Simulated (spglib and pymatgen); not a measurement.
# Ca$_{5}$Pb$_{3}$ structure problem

```cif
data_Ca10Pb6
_chemical_formula_sum 'Ca10 Pb6'
_space_group_name_H-M_alt 'P63/mcm'
_space_group_IT_number 193
_space_group_name_Hall '-P 6c 2'
_cell_length_a 9.42514
_cell_length_b 9.42514
_cell_length_c 6.92774
_cell_angle_alpha 90.000
_cell_angle_beta 90.000
_cell_angle_gamma 120.000
loop_
_atom_site_label
_atom_site_type_symbol
_atom_site_symmetry_multiplicity
_atom_site_Wyckoff_symbol
_atom_site_fract_x
_atom_site_fract_y
_atom_site_fract_z
_atom_site_occupancy
Ca1 Ca 4 d 0.33333 0.66667 0.00000 1
Ca2 Ca 6 g 0.27216 0.27216 0.75000 1
Pb1 Pb 6 g 0.38456 0.38456 0.25000 1
```

Question: List the strongest reflections for neutron radiation (λ = 1.5401 Å).

Answer: Simulated powder pattern, neutron, λ = 1.5401 Å (kinematic, ideal powder, no thermal factors, coherent scattering alone; the 30 strongest lines at most, above 1 %, up to 2θ = 90°):

```
2θ (°)  d (Å)  I/Imax (%)                    hkl
------  -----  ----------  ---------------------
10.83   8.162          19             (1 0 -1 0)
22.80   3.897          30             (1 1 -2 1)
25.69   3.464          35                 (0002)
31.71   2.818          88             (2 1 -3 1)
32.03   2.791         100             (1 1 -2 2)
32.88   2.721          87             (3 0 -3 0)
33.91   2.641          16             (2 0 -2 2)
41.94   2.152          52             (3 1 -4 1)
42.19   2.140          28             (3 0 -3 2)
46.56   1.948          29             (2 2 -4 2)
49.23   1.849          40             (2 1 -3 3)
50.43   1.808          16             (3 2 -5 1)
52.80   1.732          23                 (0004)
55.74   1.647          18             (3 2 -5 2)
56.89   1.617          31             (3 1 -4 3)
58.17   1.584          26             (4 1 -5 2)
59.89   1.543          17             (4 2 -6 0)
61.52   1.506          51             (4 2 -6 1)
62.86   1.477          34             (5 0 -5 2)
63.61   1.461          56             (3 0 -3 4)
64.95   1.434          26             (5 1 -6 1)
73.79   1.283          40             (4 2 -6 3)
75.07   1.264          21             (2 1 -3 5)
76.95   1.238          21             (5 1 -6 3)
77.89   1.225          24             (6 1 -7 1)
81.33   1.182          19             (3 1 -4 5)
83.90   1.152          22             (4 2 -6 4)
86.73   1.121          21             (1 1 -2 6)
88.34   1.105          51  (5 3 -8 2)+(7 0 -7 2)
89.30   1.096          21             (6 1 -7 3)
```

The structure is the DFT-relaxed one (GGA, GGA+U or r2SCAN) of Materials Project entry mp-1182146. (spglib and pymatgen; tolerance 0.01 Å.)
